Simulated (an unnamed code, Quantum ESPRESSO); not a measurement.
# 2H-NbOSe, 1 layer in an electric field, part 2 of 6

How does 2H-NbOSe, 1 layer respond to a gate-like field without added charge?

Quantum ESPRESSO 7.5; plane-wave DFT, PBE, GBRV ultrasoft pseudopotentials; geometry and cross-check by the unnamed code with PAW datasets.

So far: Starting point; Geometry from the unnamed code.

### Step 3. Ground state: no field

The zero-field run is the reference. tefield and dipfield are on already, so that all runs share k-points and boundary.

Level of this step: plane-wave DFT, PBE, GBRV ultrasoft pseudopotentials (Quantum ESPRESSO 7.5).

Input file f0.in:

```
&control
  prefix = 'f0'
  outdir = './out'
  pseudo_dir = './pseudo'
  calculation = 'scf'
  tprnfor = .true.
  tefield = .true.
  dipfield = .true.
/
&system
  ibrav = 0
  nat = 3
  ntyp = 3
  ecutwfc = 40
  ecutrho = 200
  occupations = 'smearing'
  smearing = 'fd'
  degauss = 0.004
  edir = 3
  emaxpos = 0.97
  eopreg = 0.04
  eamp = 0.0
/
&electrons
  conv_thr = 1e-09
  mixing_beta = 0.4
  electron_maxstep = 120
  mixing_mode = 'plain'
/
ATOMIC_SPECIES
  Se  78.9710  se_pbe_v1.uspp.F.UPF
  Nb  92.9064  nb_pbe_v1.uspp.F.UPF
  O   15.9990  o_pbe_v1.2.uspp.F.UPF
CELL_PARAMETERS angstrom
  3.22273750377080 0.00000000000000 0.00000000000000
  -1.61136875188540 2.79097254799436 0.00000000000000
  0.00000000000000 0.00000000000000 20.05928707260000
ATOMIC_POSITIONS crystal
  Se  0.333333333333 0.666666666667 0.430026154076
  Nb  -0.000000000000 -0.000000000000 0.521031564179
  O   0.333333333333 0.666666666667 0.570289870645
K_POINTS automatic
  12 12 1 0 0 0
```

Started as:

```bash
$ OMP_NUM_THREADS=1 mpirun -n 4 pw.x -nk 4 -in f0.in > f0.out
```

Output:

```text
Program PWSCF v.7.5 starts
[citation notice left out]

     Parallel version (MPI & OpenMP), running on       4 processor cores
     Number of MPI processes:                 4
     Threads/MPI process:                     1

     MPI processes distributed on     1 nodes
[...]
Current dimensions of program PWSCF are:
     Max number of different atomic species (ntypx) = 10
     Max number of k-points (npk) =  40000
     Max angular momentum in pseudopotentials (lmaxx) =  4
     Presently no symmetry can be used with electric field

     K-points division:     npool     =       4
     Subspace diagonalization in iterative solution of the eigenvalue problem:
     a serial algorithm will be used

     G-vector sticks info
     --------------------
     sticks:   dense  smooth     PW     G-vecs:    dense   smooth      PW
     Sum         511     421    139                58245    41661    8147

     Using Slab Decomposition

     bravais-lattice index     =            0
     lattice parameter (alat)  =       6.0901  a.u.
     unit-cell volume          =    1217.5662 (a.u.)^3
     number of atoms/cell      =            3
     number of atomic types    =            3
     number of electrons       =        25.00
     number of Kohn-Sham states=           17
     kinetic-energy cutoff     =      40.0000  Ry
     charge density cutoff     =     200.0000  Ry
     scf convergence threshold =      1.0E-09
     mixing beta               =       0.4000
     number of iterations used =            8  plain     mixing
     Exchange-correlation= SLA  PW   PBE  PBE
                           (   1   4   3   4   0   0   0)

     celldm(1)=   6.090091  celldm(2)=   0.000000  celldm(3)=   0.000000
     celldm(4)=   0.000000  celldm(5)=   0.000000  celldm(6)=   0.000000

     crystal axes: (cart. coord. in units of alat)
               a(1) = (   1.000000   0.000000   0.000000 )
               a(2) = (  -0.500000   0.866025   0.000000 )
               a(3) = (   0.000000   0.000000   6.224301 )

     reciprocal axes: (cart. coord. in units 2 pi/alat)
               b(1) = (  1.000000  0.577350 -0.000000 )
               b(2) = (  0.000000  1.154701  0.000000 )
               b(3) = (  0.000000 -0.000000  0.160661 )

     PseudoPot. # 1 for Se read from file:
     ./pseudo/se_pbe_v1.uspp.F.UPF
     Pseudo is Ultrasoft + core correction, Zval =  6.0
     Generated by new atomic code, or converted to UPF format
     Using radial grid of  877 points,  6 beta functions with:
                l(1) =   0
                l(2) =   0
                l(3) =   1
                l(4) =   1
                l(5) =   2
                l(6) =   2
     Q(r) pseudized with  8 coefficients,  rinner =    1.300   1.300   1.300
                                                       1.300   1.300

     PseudoPot. # 2 for Nb read from file:
     ./pseudo/nb_pbe_v1.uspp.F.UPF
     Pseudo is Ultrasoft + core correction, Zval = 13.0
     Generated by new atomic code, or converted to UPF format
     Using radial grid of  887 points,  6 beta functions with:
                l(1) =   0
                l(2) =   0
                l(3) =   1
                l(4) =   1
                l(5) =   2
                l(6) =   2
     Q(r) pseudized with  6 coefficients,  rinner =    1.000   1.000   1.000
                                                       1.000   1.000

     PseudoPot. # 3 for O  read from file:
     ./pseudo/o_pbe_v1.2.uspp.F.UPF
     Pseudo is Ultrasoft + core correction, Zval =  6.0
     Generated by new atomic code, or converted to UPF format
     Using radial grid of  737 points,  5 beta functions with:
                l(1) =   0
                l(2) =   0
                l(3) =   1
                l(4) =   1
                l(5) =   2
     Q(r) pseudized with  8 coefficients,  rinner =    0.900   0.900   0.900
                                                       0.900   0.900

     atomic species   valence    mass     pseudopotential
     Se                6.00    78.97100     Se( 1.00)
     Nb               13.00    92.90640     Nb( 1.00)
     O                 6.00    15.99900     O ( 1.00)

     No symmetry found

   Cartesian axes

     site n.     atom                  positions (alat units)
         1        Se     tau(   1) = (  -0.0000000   0.5773503   2.6766121  )
         2        Nb     tau(   2) = (   0.0000000   0.0000000   3.2430571  )
         3        O      tau(   3) = (  -0.0000000   0.5773503   3.5496556  )

     number of k points=    74  Fermi-Dirac smearing, width (Ry)=  0.0040
                       cart. coord. in units 2pi/alat
        k(    1) = (   0.0000000   0.0000000   0.0000000), wk =   0.0138889
        k(    2) = (   0.0000000   0.0962250   0.0000000), wk =   0.0277778
        k(    3) = (   0.0000000   0.1924501   0.0000000), wk =   0.0277778
        k(    4) = (   0.0000000   0.2886751   0.0000000), wk =   0.0277778
        k(    5) = (   0.0000000   0.3849002   0.0000000), wk =   0.0277778
        k(    6) = (   0.0000000   0.4811252   0.0000000), wk =   0.0277778
        k(    7) = (   0.0000000  -0.5773503   0.0000000), wk =   0.0138889
        k(    8) = (   0.0833333   0.0481125   0.0000000), wk =   0.0277778
        k(    9) = (   0.0833333   0.1443376   0.0000000), wk =   0.0277778
        k(   10) = (   0.0833333   0.2405626   0.0000000), wk =   0.0277778
[...]
k(   74) = (  -0.5000000  -0.8660254   0.0000000), wk =   0.0138889

     Dense  grid:    58245 G-vectors     FFT dimensions: (  27,  27, 180)

     Smooth grid:    41661 G-vectors     FFT dimensions: (  25,  25, 160)

     Initial potential from superposition of free atoms

     starting charge      24.9972, renormalised to      25.0000

     negative rho (up, down):  2.484E-03 0.000E+00

     Adding external electric field

     Computed dipole along edir(3) :
        Dipole                0.0008 Ry au,          0.0021 Debye
        Dipole field          0.0000 Ry au,

        Potential amp.       -0.0006 Ry
        Total length         36.3903 bohr

     Starting wfcs are   21 randomized atomic wfcs

     Self-consistent Calculation

     iteration #  1     ecut=    40.00 Ry     beta= 0.40
     Davidson diagonalization with overlap
     ethr =  1.00E-02,  avg # of iterations =  2.0

     negative rho (up, down):  2.501E-03 0.000E+00

     Adding external electric field

     Computed dipole along edir(3) :
        Dipole                0.0174 Ry au,          0.0442 Debye
        Dipole field          0.0002 Ry au,

        Potential amp.       -0.0131 Ry
        Total length         36.3903 bohr

     total energy              =    -193.68821480 Ry
     estimated scf accuracy    <       1.00312361 Ry

     iteration #  2     ecut=    40.00 Ry     beta= 0.40
[...]
negative rho (up, down):  2.645E-03 0.000E+00

[...]
Dipole               -0.1505 Ry au,         -0.3825 Debye
[...]
total energy              =    -193.83359657 Ry
     estimated scf accuracy    <       1.00853490 Ry

     iteration #  3     ecut=    40.00 Ry     beta= 0.40
[...]
negative rho (up, down):  2.664E-03 0.000E+00

[...]
Dipole                0.0579 Ry au,          0.1471 Debye
[...]
total energy              =    -193.99735216 Ry
     estimated scf accuracy    <       0.15541420 Ry

     iteration #  4     ecut=    40.00 Ry     beta= 0.40
[...]
negative rho (up, down):  2.741E-03 0.000E+00

[...]
Dipole               -0.0502 Ry au,         -0.1276 Debye
[...]
total energy              =    -194.00986575 Ry
     estimated scf accuracy    <       0.06720588 Ry

     iteration #  5     ecut=    40.00 Ry     beta= 0.40
[...]
negative rho (up, down):  2.857E-03 0.000E+00

[...]
Dipole               -0.0358 Ry au,         -0.0909 Debye
[...]
total energy              =    -194.01626015 Ry
     estimated scf accuracy    <       0.00282947 Ry

     iteration #  6     ecut=    40.00 Ry     beta= 0.40
[...]
negative rho (up, down):  2.897E-03 0.000E+00

[...]
Dipole               -0.0230 Ry au,         -0.0584 Debye
[...]
total energy              =    -194.01638575 Ry
     estimated scf accuracy    <       0.00048982 Ry

     iteration #  7     ecut=    40.00 Ry     beta= 0.40
[...]
negative rho (up, down):  2.906E-03 0.000E+00

[...]
Dipole               -0.0253 Ry au,         -0.0642 Debye
[...]
total energy              =    -194.01650312 Ry
     estimated scf accuracy    <       0.00010635 Ry

     iteration #  8     ecut=    40.00 Ry     beta= 0.40
[...]
negative rho (up, down):  2.908E-03 0.000E+00

[...]
Dipole               -0.0255 Ry au,         -0.0649 Debye
[...]
total energy              =    -194.01653050 Ry
     estimated scf accuracy    <       0.00000121 Ry

     iteration #  9     ecut=    40.00 Ry     beta= 0.40
[...]
negative rho (up, down):  2.909E-03 0.000E+00

[...]
Dipole               -0.0254 Ry au,         -0.0646 Debye
[...]
total energy              =    -194.01653684 Ry
     estimated scf accuracy    <       0.00000024 Ry

     iteration # 10     ecut=    40.00 Ry     beta= 0.40
[...]
negative rho (up, down):  2.909E-03 0.000E+00

[...]
Dipole               -0.0253 Ry au,         -0.0643 Debye
[...]
total energy              =    -194.01653681 Ry
     estimated scf accuracy    <       0.00000015 Ry

     iteration # 11     ecut=    40.00 Ry     beta= 0.40
[...]
negative rho (up, down):  2.910E-03 0.000E+00

[...]
Dipole               -0.0253 Ry au,         -0.0644 Debye
[...]
total energy              =    -194.01653683 Ry
     estimated scf accuracy    <          2.0E-09 Ry

     iteration # 12     ecut=    40.00 Ry     beta= 0.40
[...]
negative rho (up, down):  2.910E-03 0.000E+00

[...]
Dipole               -0.0253 Ry au,         -0.0644 Debye
[...]
End of self-consistent calculation

          k = 0.0000 0.0000 0.0000 (  5213 PWs)   bands (ev):

   -56.5107 -32.6989 -32.3300 -32.3300 -19.8141 -14.7863  -6.8407  -6.1813
    -6.1813  -3.6761  -1.6403  -1.6403   0.2630   2.1765   2.1765   2.4890
     2.4890

          k = 0.0000 0.0962 0.0000 (  5173 PWs)   bands (ev):

   -56.5068 -32.6911 -32.3714 -32.3383 -19.7835 -14.7131  -6.7611  -6.2539
    -6.1321  -3.6055  -1.9468  -1.7343   0.1584   1.8931   2.2139   2.3075
     2.5311

          k = 0.0000 0.1925 0.0000 (  5171 PWs)   bands (ev):

   -56.4962 -32.6710 -32.4813 -32.3609 -19.7065 -14.4978  -6.6338  -6.3136
    -6.0094  -3.5087  -2.6797  -1.9301  -0.2701   1.4913   2.0888   2.3857
     2.8520

          k = 0.0000 0.2887 0.0000 (  5195 PWs)   bands (ev):

   -56.4817 -32.6706 -32.6003 -32.3915 -19.6161 -14.1610  -6.7357  -6.0477
    -5.8746  -4.0046  -3.0660  -2.0849  -0.8089   1.3357   1.9308   2.5868
     3.2505

          k = 0.0000 0.3849 0.0000 (  5200 PWs)   bands (ev):

   -56.4672 -32.7906 -32.5945 -32.4220 -19.5419 -13.7594  -6.8554  -5.7840
    -5.7781  -4.9253  -3.0002  -2.1378  -1.1275   1.3563   1.8830   2.6340
     3.5272

          k = 0.0000 0.4811 0.0000 (  5214 PWs)   bands (ev):

   -56.4565 -32.8925 -32.5737 -32.4441 -19.4973 -13.4078  -6.9275  -5.9448
    -5.7476  -5.3227  -2.9145  -2.1259  -1.1440   1.3933   1.9516   2.5339
     3.6268

[...]
the Fermi energy is    -0.9806 ev

!    total energy              =    -194.01653684 Ry
     estimated scf accuracy    <          5.9E-11 Ry
     smearing contrib. (-TS)   =      -0.00318511 Ry
     internal energy E=F+TS    =    -194.01335173 Ry

     The total energy is F=E-TS. E is the sum of the following terms:
     one-electron contribution =   -1046.27320248 Ry
     hartree contribution      =     524.28707081 Ry
     xc contribution           =     -55.40857321 Ry
     ewald contribution        =     383.38134653 Ry
     electric field correction =       0.00000662 Ry

     convergence has been achieved in  12 iterations

     negative rho (up, down):  2.910E-03 0.000E+00

     Forces acting on atoms (cartesian axes, Ry/au):

     atom    1 type  1   force =     0.00000000    0.00000001    0.00000509
     atom    2 type  2   force =    -0.00000003    0.00000001   -0.00087352
     atom    3 type  3   force =     0.00000003   -0.00000002    0.00086843

     Total force =     0.001232     Total SCF correction =     0.000016

[...]
=------------------------------------------------------------------------------=
   JOB DONE.
=------------------------------------------------------------------------------=
[key lines of the parts left out:]
Dipole field         -0.0003 Ry au,
```

This step gave:

| Quantity | Value |
| --- | --- |
| free energy | -2639.7295 eV |
| energy at zero smearing | -2639.7078 eV |
| Fermi energy | -0.9806 eV |
| dipole along the normal | -0.01341 e·Å |

The run needed 12 iterations to bring the estimated error under 1e-09 Ry; the largest force on any atom, held or free, is 0.02 eV/Å.

### Step 4. Potential by pp.x

The vacuum level is read from the electrostatic potential (plot_num = 11), averaged over planes.

Input file f0.pot.in:

```
&inputpp
  prefix = 'f0'
  outdir = './out'
  filplot = 'f0.pot.dat'
  plot_num = 11
/
```

Started as:

```bash
$ OMP_NUM_THREADS=1 mpirun -n 4 pp.x -in f0.pot.in > f0.pot.out
```

Read from the output:

- work function of the upper face: 5.536 eV
- slope of the potential above: 1.23e-6 eV/Å
- upper vacuum line continued to the top atoms, over the Fermi level: 5.536 eV
- slope of the potential below: -1.96e-5 eV/Å
- lower vacuum line continued to the bottom atoms, over the Fermi level: 5.267 eV

The vacuum is flat to 0.1 meV/Å, so its level is well defined. Inside the slab the curve depends on the local part of the pseudopotentials; only the vacuum level has a meaning of its own.

[end of part 2 of 6]

[Logs are printed without paths, hosts, clocks, repeated set-up lines and the standing remarks that a program may print on its own settings, such as how far it seeks lower states.]

[Hosts, paths, dates, database ids (printed as entryN), source tags and the programs' standing remarks are cut or masked in the printed files.]

[Maps of the electrostatic potential energy from the unnamed code leave out the sawtooth potential of an applied field or a dipole correction, so their vacuum need not be flat; planar profiles and work functions include it.]
